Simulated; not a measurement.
Some atoms of an NVE trajectory of SiC (zinc blende; 3C polytype), cell Si32C32, with the crystal as the starting point [in the run: it stayed crystalline; mean temperature 1524 K (target 1500 K); density 3.07 g/cm³, volume +5 % from the start crystal's; mean pressure -0.9 GPa against a target of 0]; time step 1.0 fs, velocity Verlet. All values below come from PBE (plane waves, PAW). On the run's last frame a denser k-mesh moved the forces by 0.063 eV/Å rms, the static pressure by -0.10 GPa and the free energy by -61 meV/atom, which is about how far such values are converged.

```tsv
atom	mass (u)	x y z (Å)	v (Å/fs)	F (eV/Å)
C3	12.011	3.49652 1.29071 0.86841	-0.023773 -0.020508 -0.007291	-0.1855 -1.2273 1.3002
C17	12.011	1.55541 5.75676 3.11780	0.014300 -0.014597 -0.005214	-2.9504 0.2731 0.6658
C19	12.011	3.41241 5.60372 0.79344	-0.003163 -0.002812 -0.008508	1.8314 3.1561 -0.2497
Si53	28.085	4.52709 4.45085 -0.12878	0.002838 0.007161 -0.001651	1.4985 1.9154 -0.4636
```

Give their positions one step later.

x' = x + vΔt + FΔt²/(2m), with 1 eV/(Å·u) = 0.0096485 Å/fs².
| atom | x' y' z' (Å) |
|---|---|
| C3 | 3.47267 1.26971 0.86164 |
| C17 | 1.56853 5.74227 3.11286 |
| C19 | 3.40999 5.60218 0.78483 |
| Si53 | 4.53019 4.45834 -0.13051 |
